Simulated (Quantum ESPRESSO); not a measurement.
# Worked example: self-consistent single point of HfB2 (P6/mmm, 3 atoms in the cell) in Quantum ESPRESSO

Level of theory: PBE, GBRV 1.5 ultrasoft (PBE) pseudopotentials (plane waves; Quantum ESPRESSO 7.5).

Input:

```fortran
&control
   calculation = 'scf'
   prefix = 'run'
   outdir = './work'
   pseudo_dir = './'
   tprnfor = .true.
   tstress = .true.
/
&system
   ibrav = 4
   celldm(1) = 6.0087054714
   celldm(3) = 1.110617767634
   nat = 3
   ntyp = 2
   ecutwfc = 40
   ecutrho = 320
   occupations = 'smearing'
   smearing = 'fd'
   degauss = 0.0073499
/
&electrons
   conv_thr = 1.0d-10
   mixing_beta = 0.7
/
ATOMIC_SPECIES
Hf   178.4900  hf_pbe_v1.uspp.F.UPF
B     10.8100  b_pbe_v1.4.uspp.F.UPF
ATOMIC_POSITIONS angstrom
Hf    0.0000000000    0.0000000000    0.0000000000
B     0.0000000000    1.8357833319    1.7656990000
B     1.5898350013    0.9178916659    1.7656990000
K_POINTS automatic
8 8 6  0 0 0
```

Log, with long lists cut:

```
     G-vector sticks info
     --------------------
     sticks:   dense  smooth     PW     G-vecs:    dense   smooth      PW
     Sum         805     397    121                20149     7083    1299

     bravais-lattice index     =            4
     lattice parameter (alat)  =       6.0087  a.u.
     unit-cell volume          =     208.6594 (a.u.)^3
     number of atoms/cell      =            3
     number of atomic types    =            2
     number of electrons       =        18.00
     number of Kohn-Sham states=           13
     kinetic-energy cutoff     =      40.0000  Ry
     charge density cutoff     =     320.0000  Ry
     scf convergence threshold =      1.0E-10
     mixing beta               =       0.7000
     number of iterations used =            8  plain     mixing
     Exchange-correlation=  SLA  PW   PBX  PBC
                           (   1   4   3   4   0   0   0)

     crystal axes: (cart. coord. in units of alat)
               a(1) = (   1.000000   0.000000   0.000000 )
               a(2) = (  -0.500000   0.866025   0.000000 )
               a(3) = (   0.000000   0.000000   1.110618 )

     reciprocal axes: (cart. coord. in units 2 pi/alat)
               b(1) = (  1.000000  0.577350 -0.000000 )
               b(2) = (  0.000000  1.154701  0.000000 )
               b(3) = (  0.000000 -0.000000  0.900400 )

     ./hf_pbe_v1.uspp.F.UPF
     Pseudo is Ultrasoft + core correction, Zval = 12.0
     Using radial grid of  921 points,  8 beta functions with:
     Q(r) pseudized with  6 coefficients,  rinner =    1.200   1.200   1.200
                                                       1.200   1.200   1.200
                                                       1.200

     ./b_pbe_v1.4.uspp.F.UPF
     Pseudo is Ultrasoft + core correction, Zval =  3.0
     Using radial grid of  781 points,  4 beta functions with:
     Q(r) pseudized with  8 coefficients,  rinner =    1.100   1.100   1.100

     atomic species   valence    mass     pseudopotential
     Hf               12.00   178.49000     Hf( 1.00)
     B                 3.00    10.81000     B ( 1.00)

     24 Sym. Ops., with inversion, found

   Cartesian axes

     site n.     atom                  positions (alat units)
         1        Hf     tau(   1) = (   0.0000000   0.0000000   0.0000000  )
         2        B      tau(   2) = (   0.0000000   0.5773503   0.5553089  )
         3        B      tau(   3) = (   0.5000000   0.2886751   0.5553089  )

     number of k points=    40  Fermi-Dirac smearing, width (Ry)=  0.0073
                       cart. coord. in units 2pi/alat
        k(    1) = (   0.0000000   0.0000000   0.0000000), wk =   0.0052083
        k(    2) = (   0.0000000   0.0000000   0.1500666), wk =   0.0104167
        k(    3) = (   0.0000000   0.0000000   0.3001333), wk =   0.0104167
   [... 37 lines left out ...]

     Dense  grid:    20149 G-vectors     FFT dimensions: (  36,  36,  40)

     Smooth grid:     7083 G-vectors     FFT dimensions: (  25,  25,  27)

     Initial potential from superposition of free atoms

     starting charge      15.9994, renormalised to      18.0000

     negative rho (up, down):  1.194E-01 0.000E+00

     Self-consistent Calculation

     iteration #  1     ecut=    40.00 Ry     beta= 0.70
     Davidson diagonalization with overlap
     ethr =  1.00E-02,  avg # of iterations =  2.1

     negative rho (up, down):  1.060E-01 0.000E+00

     total energy              =    -171.12057006 Ry
     estimated scf accuracy    <       2.20882874 Ry

     iteration #  2     ecut=    40.00 Ry     beta= 0.70
     Davidson diagonalization with overlap
     ethr =  1.00E-02,  avg # of iterations =  3.9

     negative rho (up, down):  1.083E-01 0.000E+00

     total energy              =    -171.65080230 Ry
     estimated scf accuracy    <       1.29901165 Ry

     iteration #  3     ecut=    40.00 Ry     beta= 0.70
     Davidson diagonalization with overlap
     ethr =  7.22E-03,  avg # of iterations =  2.0

     negative rho (up, down):  1.103E-01 0.000E+00

     total energy              =    -171.96877960 Ry
     estimated scf accuracy    <       0.01542259 Ry

   [... 5 blocks of this kind left out ...]

     iteration #  9     ecut=    40.00 Ry     beta= 0.70
     Davidson diagonalization with overlap
     ethr =  1.64E-11,  avg # of iterations =  1.2

     negative rho (up, down):  1.115E-01 0.000E+00

     total energy              =    -171.97168708 Ry
     estimated scf accuracy    <          1.1E-09 Ry

     iteration # 10     ecut=    40.00 Ry     beta= 0.70
     Davidson diagonalization with overlap
     ethr =  6.31E-12,  avg # of iterations =  2.0

     negative rho (up, down):  1.115E-01 0.000E+00

     End of self-consistent calculation

          k = 0.0000 0.0000 0.0000 (   877 PWs)   bands (ev):

   -45.8949 -14.7434 -14.2968 -14.2968   2.4501  13.0548  13.1532  13.1569
    13.1569  19.8234  19.8234  20.4040  20.4040

          k = 0.0000 0.0000 0.1501 (   883 PWs)   bands (ev):

   -45.8935 -14.8025 -14.2926 -14.2926   2.8516  10.9629  13.4203  13.4203
    15.1121  18.0935  18.0935  19.5809  19.5809

   [... 38 blocks of this kind left out ...]

     the Fermi energy is    16.0653 ev

!    total energy              =    -171.97168708 Ry
     estimated scf accuracy    <          2.0E-12 Ry
     smearing contrib. (-TS)   =      -0.00073876 Ry
     internal energy E=F+TS    =    -171.97094832 Ry

     The total energy is F=E-TS. E is the sum of the following terms:
     one-electron contribution =      -6.66593498 Ry
     hartree contribution      =      12.96588284 Ry
     xc contribution           =     -81.85906802 Ry
     ewald contribution        =     -96.41182817 Ry

     convergence has been achieved in  10 iterations

     negative rho (up, down):  1.115E-01 0.000E+00

     Forces acting on atoms (cartesian axes, Ry/au):

     atom    1 type  1   force =     0.00000000    0.00000000    0.00000000
   [... zero for the other atoms too ...]

     Total force =     0.000000     Total SCF correction =     0.000000

     negative rho (up, down):  1.115E-01 0.000E+00
          total   stress  (Ry/bohr**3)                   (kbar)     P=      -82.41
  -0.00057679   0.00000000  -0.00000000          -84.85        0.00       -0.00
   0.00000000  -0.00057679  -0.00000000            0.00      -84.85       -0.00
   0.00000000   0.00000000  -0.00052699            0.00        0.00      -77.52

   JOB DONE.
```

The run converged in 10 iterations.

The starting cell comes from a database of computed structures (which also holds hypothetical and non-ambient phases and stackings), without a prior relaxation at this level. Its lattice was rescaled by a random factor within 2.5 % of one. With a pressure of about -8 GPa the cell is away from its equilibrium volume at this level.
